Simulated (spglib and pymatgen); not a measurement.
DyAlCu structure problem

```cif
data_Al3Cu3Dy3
_chemical_formula_sum 'Dy3 Al3 Cu3'
_space_group_name_H-M_alt 'P-62m'
_space_group_IT_number 189
_space_group_name_Hall 'P -6 -2'
_cell_length_a 6.99393
_cell_length_b 6.99393
_cell_length_c 3.98826
_cell_angle_alpha 90.000
_cell_angle_beta 90.000
_cell_angle_gamma 120.000
loop_
_atom_site_label
_atom_site_type_symbol
_atom_site_symmetry_multiplicity
_atom_site_Wyckoff_symbol
_atom_site_fract_x
_atom_site_fract_y
_atom_site_fract_z
_atom_site_occupancy
Dy1 Dy 3 g 0.58511 0.58511 0.50000 1
Al1 Al 3 f 0.23333 0.23333 0.00000 1
Cu1 Cu 2 c 0.33333 0.66667 0.00000 1
Cu2 Cu 1 b 0.00000 0.00000 0.50000 1
```

Question: Which lines does a powder of this crystal give with Cu Kα radiation (λ = 1.54184 Å)?

Answer: Simulated powder pattern, Cu Kα, λ = 1.54184 Å (kinematic, ideal powder, no thermal factors, no anomalous dispersion; the 30 strongest lines at most, above 1 %, up to 2θ = 90°):

```tsv
2θ (°)	d (Å)	I/Imax (%)	hkl
14.62	6.057	13	(1 0 -1 0)
22.29	3.988	27	(0001)
25.47	3.497	37	(1 1 -2 0)
29.49	3.028	33	(2 0 -2 0)
34.10	2.629	100	(1 1 -2 1)
37.28	2.412	97	(2 0 -2 1)
39.36	2.289	31	(2 1 -3 0)
44.90	2.019	19	(3 0 -3 0)
45.49	1.994	24	(0002)
45.70	1.985	19	(2 1 -3 1)
52.32	1.748	6.9	(2 2 -4 0)
52.85	1.732	10	(1 1 -2 2)
54.63	1.680	25	(3 1 -4 0)
55.15	1.665	12	(2 0 -2 2)
59.73	1.548	35	(3 1 -4 1)
61.69	1.504	16	(2 1 -3 2)
65.83	1.419	11	(3 0 -3 2)
67.39	1.390	3.2	(3 2 -5 0)
71.80	1.315	5.1	(2 2 -4 2)
71.96	1.312	18	(3 2 -5 1)
73.75	1.285	20	(3 1 -4 2)
75.83	1.255	5.5	(4 1 -5 1)
76.69	1.243	9.5	(1 1 -2 3)
78.59	1.217	11	(2 0 -2 3)
79.05	1.211	6.0	(5 0 -5 0)
83.38	1.159	11	(5 0 -5 1)
84.68	1.145	4.4	(4 2 -6 0)
85.10	1.140	3.5	(3 2 -5 2)
87.11	1.119	3.6	(3 3 -6 1)
88.96	1.100	7.1	(4 2 -6 1)
```

Coordinates from mp-1078857 of the Materials Project (computed, not measured). Analysis: spglib and pymatgen, 0.01 Å.
